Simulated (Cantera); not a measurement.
Input (Python, Cantera) and output of one run.

```python
import numpy as np
import cantera as ct

gas_names = """
    O2 F2
""".split()
cond_names = """
    Li(L) LiF(L) Li2O(s)
""".split()


# ... load() reads the species with a 1 bar reference pressure and builds the phases ...
species = {s.name: s for s in load("nasa_gas.yaml", gas_names) + load("nasa_condensed.yaml", cond_names)}
T = 1250
g = {n: (s.thermo.h(T) - T * s.thermo.s(T)) / (ct.gas_constant * T * np.log(10)) for n, s in species.items()}
valid = cond_names  # the entries whose range holds T


def stable(la, lb):
    # potentials (over RT ln 10) of the two non-metals from log10 p(O2) and log10 p(F2) in bar
    mu = {}
    mu["O"] = (g["O2"] + la) / 2
    mu["F"] = (g["F2"] + lb) / 2
    cost = {}
    for n in valid:
        c = species[n].composition
        cost[n] = (g[n] - sum(c.get(e, 0) * m for e, m in mu.items())) / c["Li"]
    return min(cost, key=cost.get)


results = []
for lb in [0, -3.3, -6.6, -9.9, -13.2, -16.5, -19.8, -23.1, -26.4, -29.7, -33]:
    row = [stable(la, lb) for la in [-34, -32.5, -31, -29.4, -27.9, -26.4, -24.9, -23.3, -21.8, -20.3, -18.8, -17.3, -15.7, -14.2, -12.7, -11.2, -9.7, -8.1, -6.6, -5.1, -3.6, -2, -0.5, 1]]
    results.append(row)
    print(f"{lb:6.1f}  " + " ".join(f"{valid.index(n):x}" for n in row))
print("key: " + ", ".join(f"{i:x} {n}" for i, n in enumerate(valid)))
```

Output:

```
   0.0  1 1 1 1 1 1 1 1 1 1 1 1 1 1 1 1 1 1 1 1 1 1 1 1
  -3.3  1 1 1 1 1 1 1 1 1 1 1 1 1 1 1 1 1 1 1 1 1 1 1 1
  -6.6  1 1 1 1 1 1 1 1 1 1 1 1 1 1 1 1 1 1 1 1 1 1 1 1
  -9.9  1 1 1 1 1 1 1 1 1 1 1 1 1 1 1 1 1 1 1 1 1 1 1 1
 -13.2  1 1 1 1 1 1 1 1 1 1 1 1 1 1 1 1 1 1 1 1 1 1 1 1
 -16.5  1 1 1 1 1 1 1 1 1 1 1 1 1 1 1 1 1 1 1 1 1 1 1 1
 -19.8  1 1 1 1 1 1 1 1 1 1 1 1 1 1 1 1 1 1 1 1 1 1 1 1
 -23.1  1 1 1 1 1 1 1 1 1 1 1 1 1 1 1 1 1 1 1 1 1 1 1 1
 -26.4  1 1 1 1 1 1 1 1 1 1 1 1 1 1 1 1 1 1 1 2 2 2 2 2
 -29.7  1 1 1 1 1 1 1 1 1 1 1 1 1 1 1 2 2 2 2 2 2 2 2 2
 -33.0  1 1 1 1 1 1 1 1 1 1 1 2 2 2 2 2 2 2 2 2 2 2 2 2
key: 0 Li(L), 1 LiF(L), 2 Li2O(s)
```

Source: NASA polynomial tables (part measured, part estimated), evaluated in Cantera. Not in the tables: the peroxide.
